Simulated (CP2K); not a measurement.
Two runs for the S L₂,₃ edge of 2-chlorothiazole. Run A: CP2K XAS_TDP, all-electron GAPW, PBEh(45%), aug-pc-1, TDA, ZORA, spin–orbit coupling. Run B differs in one setting.

First lines with a strength over 0.0003. A:

| atom | energy (eV) | states | strength, one atom |
| --- | --- | --- | --- |
| S6 (bonded to 2 C) | 163.59 | 2 | 0.0022 |
|  | 163.70 | 3 | 0.0005 |
|  | 163.74 | 1 | 0.0004 |
|  | 163.90 | 2 | 0.0005 |
|  | 164.12 | 1 | 0.0016 |

B:

```
              atom  energy (eV)  states  strength, one atom
S6 (bonded to 2 C)       166.33       2              0.0019
                         166.44       3              0.0005
                         166.47       1              0.0004
                         166.63       2              0.0005
                         166.86       1              0.0017
```

Question: Which was it: GW2X switched on, the basis, the functional?

GW2X switched on. GW2X shifts the lines nearly together; each 2p level gets its own shift. The lowest line over the strength cut lies at 166.33 eV, against 163.59 eV (PBEh(45%), aug-pc-1).

Measured cost of this study's runs, whether or not they are used above (CP2K, core-level spectrum, PBEh(45%), all-electron, C3H2ClNS, 8 atoms, basis aug-pc-1): 2 runs, 26 to 74 s each, on 2 threads of Arm Neoverse V2, shared host.

[Banner, clock and machine lines of the logs are left out without a mark of their own.]

[Logs are printed without paths, hosts, clocks, repeated set-up lines and the standing remarks that a program may print on its own settings, such as how far it seeks lower states.]

[Hosts, paths, dates, database ids (printed as entryN), source tags and the programs' standing remarks are cut or masked in the printed files.]
